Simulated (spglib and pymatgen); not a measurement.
Simulated powder pattern, Co Kα, λ = 1.79026 Å (kinematic, ideal powder, no thermal factors, no anomalous dispersion; the 14 strongest lines at most, above 1 %, up to 2θ = 90°):

```json
[
 {"2θ (°)": "29.94", "I/Imax (%)": "100"},
 {"2θ (°)": "30.55", "I/Imax (%)": "6.8"},
 {"2θ (°)": "36.64", "I/Imax (%)": "32"},
 {"2θ (°)": "39.85", "I/Imax (%)": "42"},
 {"2θ (°)": "40.32", "I/Imax (%)": "61"},
 {"2θ (°)": "46.55", "I/Imax (%)": "18"},
 {"2θ (°)": "48.42", "I/Imax (%)": "74"},
 {"2θ (°)": "52.78", "I/Imax (%)": "49"},
 {"2θ (°)": "61.88", "I/Imax (%)": "28"},
 {"2θ (°)": "68.45", "I/Imax (%)": "26"},
 {"2θ (°)": "69.75", "I/Imax (%)": "23"},
 {"2θ (°)": "72.99", "I/Imax (%)": "19"},
 {"2θ (°)": "77.90", "I/Imax (%)": "16"},
 {"2θ (°)": "89.31", "I/Imax (%)": "6.1"}
]
```

Q: Pick the candidate that matches the pattern.
A) Sm(SiAu)2, I4/mmm (No. 139), a = b = 4.2945 Å, c = 10.1541 Å, α = β = γ = 90.00°
B) SmCoSi, P4/nmm, origin choice 1 (No. 129), a = b = 4.0276 Å, c = 6.7964 Å, α = β = γ = 90.00°
C) SmSiPt3, P4mm (No. 99), a = b = 4.0651 Å, c = 5.4611 Å, α = β = γ = 90.00°
D) SmCoSi2, Cmcm (No. 63), a = 4.1034 Å, b = 16.2407 Å, c = 4.0073 Å, α = β = γ = 90.00°

A: B, SmCoSi, P4/nmm, origin choice 1 (No. 129), a = b = 4.0276 Å, c = 6.7964 Å, α = β = γ = 90.00°

Other candidates: SmCoSi2, DFT-relaxed, Materials Project mp-13478; SmSiPt3, DFT-relaxed, Materials Project mp-1207210; Sm(SiAu)2, DFT-relaxed, Materials Project mp-13466.

The structure is the DFT-relaxed one (GGA, GGA+U or r2SCAN) of Materials Project entry mp-1019108. Worked out with spglib and pymatgen to 0.01 Å.
